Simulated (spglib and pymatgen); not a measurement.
# TmSb structure problem

The cell below is in an arbitrary setting: basis, origin, orientation and order of atoms are not standard.

```
CELL_PARAMETERS angstrom
      0.00000     6.11938     0.00000
     -3.05969    -3.05969    -6.11938
      0.00000     3.05969     3.05969
ATOMIC_POSITIONS crystal
  Sb 0.01175 0.43247 0.59480
  Tm 0.51175 0.43247 0.59480
```

What is the symmetry of this crystal? Give space group, standard cell and sites.

Cubic, point group m-3m, Pearson symbol cF8, rock salt structure; the primitive cell holds 2 atoms. Sites, in one of the equivalent choices of origin:

Space group Fm-3m (No. 225); a = 6.1194 Å, b = 6.1194 Å, c = 6.1194 Å, α = 90.00°, β = 90.00°, γ = 90.00°

| atom | site | symmetry | x | y | z |
|---|---|---|---|---|---|
| Tm | 4b | m-3m | 0.5000 | 0.5000 | 0.5000 |
| Sb | 4a | m-3m | 0.0000 | 0.0000 | 0.0000 |

The structure is the DFT-relaxed one (GGA, GGA+U or r2SCAN) of Materials Project entry mp-2520. (spglib and pymatgen; tolerance 0.01 Å.)
